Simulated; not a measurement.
Input and output of a self-consistent single point for MgSe (P1, 2 atoms in the cell) (unnamed code).

Method of the run: LDA (PW92), default PAW files made with PBE (plane waves; the unnamed code).

```
MgSe
1.0
    1.91286     1.10439     3.27386
   -1.91286     1.10439     3.27386
    0.00000    -2.20878     3.27386
Mg Se
1 1
Direct
  0.78294   0.76227   0.76589
  0.21706   0.23773   0.23411
```

Reference input (self-consistent single point, DFT, PBEsol, plane waves, default PAW files made with PBE): basis.ecutwfc = 420 eV; kpoints.mp_grid.grid = 11 11 11; hamiltonian.xc = pbesol; hamiltonian.pseudopotentials = {kind: paw} (the program's default PAW files); scf.occupations.method = methfessel_paxton; scf.occupations.width = 0.05 eV. This run's input differs from it in these lines:

Input for the unnamed code:
```diff
@@ -15,3 +15,3 @@
 hamiltonian:
-  xc: pbesol
+  xc: lda
   pseudopotentials:
```

Output (repeated stretches shortened):

```
SCF iter   1: F=—  HF=-7287.249776 eV  |F-HF|=—  |Δ(HF+E_count)|=         —  Δρ=5.84e-3  dr2=5.14e-3  ethr=1.77e-3  ⟨swp⟩=5.9  Hψ=55771  notcnv=0
all-band conjugate gradients solve this SCF's bands
preconditioner: auto → none
SCF iter   2: F=—  HF=-7287.245173 eV  |F-HF|=—  |Δ(HF+E_count)|=   4.60e-3  S|Δr|=    0.00e0  Δρ=2.24e-3  dr2=9.81e-4  ethr=1.98e-5  ⟨swp⟩=2.0  Hψ=27513  notcnv=0
SCF iter   3: F=—  HF=-7287.244795 eV  |F-HF|=—  |Δ(HF+E_count)|=   3.79e-4  S|Δr|=    0.00e0  Δρ=5.27e-4  dr2=7.69e-5  ethr=3.77e-6  ⟨swp⟩=2.0  Hψ=19388  notcnv=0
SCF iter   4: F=—  HF=-7287.244764 eV  |F-HF|=—  |Δ(HF+E_count)|=   3.09e-5  S|Δr|=    0.00e0  Δρ=1.33e-4  dr2=4.91e-6  ethr=2.96e-7  ⟨swp⟩=2.0  Hψ=19314  notcnv=0
SCF iter   5: F=—  HF=-7287.244763 eV  |F-HF|=—  |Δ(HF+E_count)|=   1.17e-6  S|Δr|=    0.00e0  Δρ=2.83e-5  dr2=2.83e-7  ethr=1.89e-8  ⟨swp⟩=2.6  Hψ=19739  notcnv=0
SCF iter   6: F=-7287.244763 eV  HF=-7287.244763 eV  |F-HF|=6.52e-9  |Δ(HF+E_count)|=   6.27e-8  S|Δr|=    0.00e0  Δρ=4.75e-6  dr2=1.06e-8  ethr=3.85e-10  ⟨swp⟩=5.1  Hψ=44334  notcnv=0
SCF 1 converged in 6 iterations: F = -7287.244763 eV  dr2 = 1.06e-8
Stability not checked (fill_not_monotonic)
Free energy (F): -7287.244763 eV
Internal energy: -7287.244763 eV  (E = F + TS)
E sigma→0 (E₀):  -7287.244763 eV
Fermi energy:    8.091782 eV
--- Forces (eV/Å), atoms counted from 1 ---
  atom   1  Mg    -0.28362999    -0.08578296    -0.79375612
  atom   2  Se     0.28364024     0.08578625     0.79379437
--- Stress (GPa, compression-positive) ---
        1.656307      -1.434672       1.570101
       -1.434672       2.638066       0.484522
        1.570101       0.484522      -2.818851
  P = ⅓ Tr σ = 0.4918 GPa (4.918 kbar)
  The stress holds the Pulay correction. Without it, at fixed plane waves, as pw.x and ABINIT print it: P = 0.4727 GPa
```

The run converged in 6 iterations. Against the reference run the pressure goes from 2.54 to 0.49 GPa, the largest force goes from 0.962 to 0.847 eV/Å and the gap on the mesh goes from 1.861 to 1.755 eV.

The starting cell was generated: these elements placed on a structure prototype, without a prior relaxation; it need not be a known phase or ordering of this composition. Its atoms were displaced at random. The unnamed code's pressure includes its estimate of the finite-basis (Pulay) stress.

Cost on one core of a shared machine: roughly 30 s.
